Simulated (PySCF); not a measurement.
C₃H₈O, charge +1, doublet, geometry from GFN2-xTB (a state made from the parent by changing its charge; the spin is typed, not shown lowest); PBE0-D3ZERO/3-21G (PySCF).

Input for PySCF:
```python
from pyscf import gto, scf, dft

mol = gto.Mole()
mol.atom = '''
    C    -1.116861    0.914490   -0.182673
    C    -0.006005   -0.105539   -0.230221
    C     1.421784    0.380144    0.025257
    O    -0.230049   -1.293251    0.385200
    H    -0.857331    1.808543   -0.743132
    H    -1.302693    1.200901    0.858247
    H    -2.061505    0.522876   -0.565910
    H     0.102490   -0.343248   -1.335715
    H     1.487976    0.654811    1.083730
    H     2.153720   -0.414391   -0.123320
    H     1.671464    1.234952   -0.595177
    H    -1.147241   -1.453003    0.665500
'''
mol.basis = '3-21g'
mol.charge = 1
mol.spin = 1
mol.verbose = 4
mol.build()

mf = dft.UKS(mol)
mf.xc = 'pbe0'
mf.disp = 'd3zero'
mf.kernel()
```

Output, abridged:

```
PySCF version 2.14.0

[INPUT] verbose = 4
[INPUT] num. atoms = 12
[INPUT] num. electrons = 33
[INPUT] charge = 1
[INPUT] spin (= nelec alpha-beta = 2S) = 1
[INPUT] symmetry False subgroup None
[INPUT] Mole.unit = angstrom
[INPUT] Symbol           X                Y                Z      unit          X                Y                Z       unit  Magmom
[INPUT]  1 C     -1.116861000000   0.914490000000  -0.182673000000 AA   -2.110561409208   1.728135643654  -0.345201940353 Bohr   0.0
[INPUT]  2 C     -0.006005000000  -0.105539000000  -0.230221000000 AA   -0.011347805378  -0.199439805460  -0.435054638123 Bohr   0.0
[INPUT]  3 C      1.421784000000   0.380144000000   0.025257000000 AA    2.686782368289   0.718368047897   0.047728812728 Bohr   0.0
[INPUT]  4 O     -0.230049000000  -1.293251000000   0.385200000000 AA   -0.434729605230  -2.443890200320   0.727922503182 Bohr   0.0
[INPUT]  5 H     -0.857331000000   1.808543000000  -0.743132000000 AA   -1.620120788099   3.417650954499  -1.404315954400 Bohr   0.0
[INPUT]  6 H     -1.302693000000   1.200901000000   0.858247000000 AA   -2.461732994388   2.269373992716   1.621851777230 Bohr   0.0
[INPUT]  7 H     -2.061505000000   0.522876000000  -0.565910000000 AA   -3.895679854421   0.988092437108  -1.069414911153 Bohr   0.0
[INPUT]  8 H      0.102490000000  -0.343248000000  -1.335715000000 AA    0.193678030507  -0.648644712805  -2.524135530473 Bohr   0.0
[INPUT]  9 H      1.487976000000   0.654811000000   1.083730000000 AA    2.811867119926   1.237413453353   2.047952892975 Bohr   0.0
[INPUT] 10 H      2.153720000000  -0.414391000000  -0.123320000000 AA    4.069940948998  -0.783085498485  -0.233041025681 Bohr   0.0
[INPUT] 11 H      1.671464000000   1.234952000000  -0.595177000000 AA    3.158609187070   2.333721056984  -1.124721525640 Bohr   0.0
[INPUT] 12 H     -1.147241000000  -1.453003000000   0.665500000000 AA   -2.167971288872  -2.745777728171   1.257612735898 Bohr   0.0

nuclear repulsion = 135.322874935736
number of shells = 36
number of NR pGTOs = 84
number of NR cGTOs = 52
basis = 3-21g
ecp = {}

******** <class 'pyscf.dft.uks.UKS'> ********
method = UKS
initial guess = minao
damping factor = 0
level_shift factor = 0
DIIS = <class 'pyscf.scf.diis.CDIIS'>
diis_start_cycle = 1
diis_space = 8
diis_damp = 0
SCF conv_tol = 1e-09
SCF conv_tol_grad = None
SCF max_cycles = 50
direct_scf = True
direct_scf_tol = 1e-13
number electrons alpha = 17  beta = 16
XC library pyscf.dft.libxc version 7.1.2
    S. Lehtola, C. Steigemann, M. J. T. Oliveira, and M. A. L. Marques,  SoftwareX 7, 1–5 (2018)
XC functionals = pbe0
    C. Adamo and V. Barone,  J. Chem. Phys. 110, 6158 (1999)
    M. Ernzerhof and G. E. Scuseria,  J. Chem. Phys. 110, 5029 (1999)
radial grids:
    Treutler-Ahlrichs [JCP 102, 346 (1995); DOI:10.1063/1.469408] (M4) radial grids

becke partition: Becke, JCP 88, 2547 (1988); DOI:10.1063/1.454033
pruning grids: <function nwchem_prune>
grids dens level: 3
symmetrized grids: False
atomic radii adjust function: <function treutler_atomic_radii_adjust>
small_rho_cutoff = 0
Set gradient conv threshold to 3.16228e-05
tot grids = 134904
Calc dispersion correction with DFTD3.
Parameters: xc=pbe0, version=d3zero, atm=False
init E= -193.248466759996

cycle= 1 E= -192.652231621357  delta_E= 0.596  |g|= 0.33  |ddm|= 2.08
cycle= 2 E= -192.592966052156  delta_E= 0.0593  |g|= 0.545  |ddm|= 0.741
cycle= 3 E= -192.705801422461  delta_E= -0.113  |g|= 0.072  |ddm|= 0.44
cycle= 4 E= -192.708096292231  delta_E= -0.00229  |g|= 0.0458  |ddm|= 0.113
cycle= 5 E= -192.708948117015  delta_E= -0.000852  |g|= 0.0124  |ddm|= 0.0402
cycle= 6 E= -192.709030438946  delta_E= -8.23e-05  |g|= 0.00391  |ddm|= 0.0181
cycle= 7 E= -192.709039638284  delta_E= -9.2e-06  |g|= 0.00128  |ddm|= 0.00674
cycle= 8 E= -192.709040729394  delta_E= -1.09e-06  |g|= 0.00032  |ddm|= 0.00211
cycle= 9 E= -192.709040815879  delta_E= -8.65e-08  |g|= 6.05e-05  |ddm|= 0.000708
cycle= 10 E= -192.709040821476  delta_E= -5.6e-09  |g|= 2.44e-05  |ddm|= 0.000164
cycle= 11 E= -192.709040822527  delta_E= -1.05e-09  |g|= 1.49e-05  |ddm|= 6.69e-05
cycle= 12 E= -192.709040822888  delta_E= -3.61e-10  |g|= 4.97e-06  |ddm|= 3.54e-05
Extra cycle  E= -192.70904082298  delta_E= -9.16e-11  |g|= 5.18e-06  |ddm|= 2.01e-05
converged SCF energy = -192.70904082298  <S^2> = 0.754094  2S+1 = 2.0040898
```
